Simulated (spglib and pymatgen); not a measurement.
Tb₃Si₂Ni in Pnma

```cif
data_Ni4Si8Tb12
_chemical_formula_sum 'Tb12 Si8 Ni4'
_space_group_name_H-M_alt 'Pnma'
_space_group_IT_number 62
_space_group_name_Hall '-P 2ac 2n'
_cell_length_a 11.33319
_cell_length_b 4.14062
_cell_length_c 11.24795
_cell_angle_alpha 90.000
_cell_angle_beta 90.000
_cell_angle_gamma 90.000
loop_
_space_group_symop_operation_xyz
  'x, y, z'
  '-x, -y, -z'
  '-x+1/2, -y, z+1/2'
  'x+1/2, y, -z+1/2'
  'x+1/2, -y+1/2, -z+1/2'
  '-x+1/2, y+1/2, z+1/2'
  '-x, y+1/2, -z'
  'x, -y+1/2, z'
loop_
_atom_site_label
_atom_site_type_symbol
_atom_site_symmetry_multiplicity
_atom_site_Wyckoff_symbol
_atom_site_fract_x
_atom_site_fract_y
_atom_site_fract_z
_atom_site_occupancy
Tb1 Tb 4 c 0.38147 0.25000 0.43989 1
Tb2 Tb 4 c 0.05772 0.25000 0.37528 1
Tb3 Tb 4 c 0.21385 0.25000 0.69741 1
Si1 Si 4 c 0.02596 0.75000 0.18552 1
Si2 Si 4 c 0.30328 0.25000 0.00508 1
Ni1 Ni 4 c 0.12877 0.25000 0.13315 1
```

Q: How many optical modes are there at Γ, of which symmetry, and which show in IR and Raman spectra?

A: Point group mmm, 24 atoms in the primitive cell, 72 modes. Γ = 12Ag + 6B1g + 12B2g + 6B3g + 6Au + 12B1u + 6B2u + 12B3u. Acoustic: B1u + B2u + B3u. IR active: 11B1u + 5B2u + 11B3u. Raman active: 12Ag + 6B1g + 12B2g + 6B3g. Silent: 6Au. (Labels as in phonopy's character tables, standard setting.)

Q: Which tensor components does the point group allow?

A: 
```
Property                                                                               Result
------------------------  -------------------------------------------------------------------
Point group                                                                               mmm
Centre of inversion                                                                       yes
Chiral (Sohncke) group                                                                     no
Spontaneous polarisation                                                            forbidden
Dielectric tensor                                       3 independent; non-zero ε11, ε22, ε33
Piezoelectric tensor                                                                 all zero
Elastic tensor            9 independent; non-zero C11, C12, C13, C22, C23, C33, C44, C55, C66
```

(Cartesian frame: a along x, b in the xy plane; Voigt indices.)

Coordinates from mp-1190904 of the Materials Project (computed, not measured). Worked out with spglib and pymatgen to 0.01 Å.
